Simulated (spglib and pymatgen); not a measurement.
Film: NiAsSe, P2₁3 (No. 198), a = b = c = 5.8400 Å, α = β = γ = 90.00°.

Substrate: GaN, P6₃mc (No. 186), a = b = 3.1889 Å, c = 5.1924 Å, α = β = 90.00°, γ = 120.00°; face (100).

### Question
How well do low-index faces of NiAsSe match GaN (100)? Give a small common cell within about 3 % in length and 1 % in angle.

### Answer
This is not unique; one that fits is lattice matching after Zur and McGill, cells up to 250 Å², about 3 % in length and 1 % in angle, strain as put on the film; geometry alone, chemistry at the interface ignored.

```tsv
film face	film meshes	substrate meshes	area (Å²)	side 1 (Å)	side 2 (Å)	angle (°)	strain 1 (%)	strain 2 (%)
(001)	none	–	–	–	–	–	–	–
(110)	none	–	–	–	–	–	–	–
(111)	none	–	–	–	–	–	–	–
(211)	2	10	165.6	8.22	20.13	89.8	-0.4	-0.5
```

GaN: Structure: Materials Project mp-804, relaxed with DFT.

Structure: Materials Project mp-10846, relaxed with DFT. By spglib and pymatgen, symprec 0.01 Å.
